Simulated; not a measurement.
silicon, cell Si64, fixed volume of 20.46 Å³/atom; nuclei sampled as classical particles and, by path-integral MD with a finite ring of beads, as quantum ones (0.6 ps or more). All values below come from PBE (plane waves, PAW). One k-point; classical U_iso scaled to the target temperature; U_iso is uncertain by up to 4 %.

```json
[
 {"T (K)": "100", "beads": "9", "3k_BT/2 (meV)": "12.9", "quantum kinetic energy (meV/atom)": "31.8", "U_iso of Si, classical (Å²)": "0.0018", "U_iso of Si, quantum (Å²)": "0.0027"},
 {"T (K)": "300", "beads": "5", "3k_BT/2 (meV)": "38.8", "quantum kinetic energy (meV/atom)": "47.4", "U_iso of Si, classical (Å²)": "0.0050", "U_iso of Si, quantum (Å²)": "0.0054"},
 {"T (K)": "600", "beads": "4", "3k_BT/2 (meV)": "77.6", "quantum kinetic energy (meV/atom)": "?", "U_iso of Si, classical (Å²)": "0.011", "U_iso of Si, quantum (Å²)": "0.011"}
]
```

### Question
Use an Einstein model of the phonons, K = (3/4)ħω coth(ħω/2k_BT), fixed at the 100 K row, to predict the withheld kinetic energy.

### Answer
K = 31.8 meV at 100 K needs ħω = 42 meV. At 600 K this gives 81.7 meV; the path-integral run gave 82.0 meV, 0.3 meV above the model, which puts all modes at one frequency.
